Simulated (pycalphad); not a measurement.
An equivalent pycalphad script:

```python
from pycalphad import Database, equilibrium, calculate, variables as v
import numpy as np
db = Database('COST507.tdb')
comps = ['AL', 'CU', 'ZN', 'VA']
phases = ['ALCU_DELTA', 'ALCU_EPSILON', 'ALCU_ETA', 'ALCU_PRIME', 'ALCU_THETA', 'ALCU_ZETA', 'BCC_B2', 'CUZN_GAMMA', 'FCC_A1', 'GAMMA_D83', 'GAMMA_H', 'HCP_A3', 'HCP_ZN', 'LIQUID']
eq = equilibrium(db, comps, phases, {v.X('CU'): 0.0145, v.X('ZN'): 0.019, v.T: np.arange(1100, 349, -25), v.P: 101325, v.N: 1}, output=['HM', 'SM'])
```

CALPHAD calculation (pycalphad, COST 507 light-alloy database (1999)), 1 atm. These are 1990s assessments: newer ones move some temperatures and phases. The system is extrapolated from its subsystems; higher-order compounds may be missing. Phase fractions are per mole of atoms. Kinetics are ignored, which matters at the lower temperatures.

Results at three of the temperatures:

```
T = 975.00 K, P = 101325 Pa, N = 1 mol of atoms
G = -42908 J/mol, H = 29828 J/mol, S = 74.60 J/(mol K)  (SER reference)
chemical potentials (J/mol): Al -41121, Cu -111292, Zn -81622
phase             fraction      x(Al)      x(Cu)      x(Zn)
LIQUID              1.0000     0.9665     0.0145     0.0190
```

```
T = 625.00 K, P = 101325 Pa, N = 1 mol of atoms
G = -22274 J/mol, H = 8357 J/mol, S = 49.01 J/(mol K)  (SER reference)
chemical potentials (J/mol): Al -21286, Cu -67164, Zn -38258
phase             fraction      x(Al)      x(Cu)      x(Zn)
FCC_A1              0.9678     0.9764     0.0040     0.0196
ALCU_THETA          0.0322     0.6701     0.3299       none
```

```
T = 600.00 K, P = 101325 Pa, N = 1 mol of atoms
G = -21064 J/mol, H = 7618 J/mol, S = 47.80 J/(mol K)  (SER reference)
chemical potentials (J/mol): Al -20098, Cu -66047, Zn -35842
phase             fraction      x(Al)      x(Cu)      x(Zn)
FCC_A1              0.9649     0.9773     0.0030     0.0197
ALCU_THETA          0.0351     0.6693     0.3307       none
```

Changes of the phase set, refined by bisection:

```
T (°C)      phases above                 phases below
------  ----------------  ---------------------------
644.0             liquid                 fcc + liquid
563.2       fcc + liquid                          fcc
480.3                fcc             ALCU_THETA + fcc
106.6   ALCU_THETA + fcc  ALCU_THETA + fcc + hcp (Zn)
```

Database names, with the compositions (at.%) that they take in these runs: ALCU_THETA: Al 67 Cu 32. FCC_A1 is fcc. An entry "none" or "no" means that the model of the phase leaves that element out.
